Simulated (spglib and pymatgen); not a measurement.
NdIn5Rh in P4/mmm

```cif
data_In5NdRh
_chemical_formula_sum 'Nd1 In5 Rh1'
_space_group_name_H-M_alt 'P4/mmm'
_space_group_IT_number 123
_space_group_name_Hall '-P 4 2'
_cell_length_a 4.67060
_cell_length_b 4.67060
_cell_length_c 7.56314
_cell_angle_alpha 90.000
_cell_angle_beta 90.000
_cell_angle_gamma 90.000
loop_
_atom_site_label
_atom_site_type_symbol
_atom_site_symmetry_multiplicity
_atom_site_Wyckoff_symbol
_atom_site_fract_x
_atom_site_fract_y
_atom_site_fract_z
_atom_site_occupancy
Nd1 Nd 1 a 0.00000 0.00000 0.00000 1
In1 In 1 c 0.50000 0.50000 0.00000 1
In2 In 4 i 0.00000 0.50000 0.30548 1
Rh1 Rh 1 b 0.00000 0.00000 0.50000 1
```

Q: Do the factor-group analysis of the Γ-point phonons.

A: Point group 4/mmm, 7 atoms in the primitive cell, 21 modes. Γ = A1g + B1g + 2Eg + 4A2u + B2u + 5Eu. Acoustic: A2u + Eu. IR active: 3A2u + 4Eu. Raman active: A1g + B1g + 2Eg. Silent: B2u. (Labels as in phonopy's character tables, standard setting.)

Q: Can this crystal be polar, piezoelectric or chiral, and how many independent tensor components has it?

A: 
```
Property                                                                               Result
------------------------  -------------------------------------------------------------------
Point group                                                                             4/mmm
Centre of inversion                                                                       yes
Chiral (Sohncke) group                                                                     no
Spontaneous polarisation                                                            forbidden
Dielectric tensor                                       2 independent; non-zero ε11, ε22, ε33
Piezoelectric tensor                                                                 all zero
Elastic tensor            6 independent; non-zero C11, C12, C13, C22, C23, C33, C44, C55, C66
```

(Cartesian frame: a along x, b in the xy plane; Voigt indices.)

Coordinates from mp-510564 of the Materials Project (computed, not measured). Analysis: spglib and pymatgen, 0.01 Å.
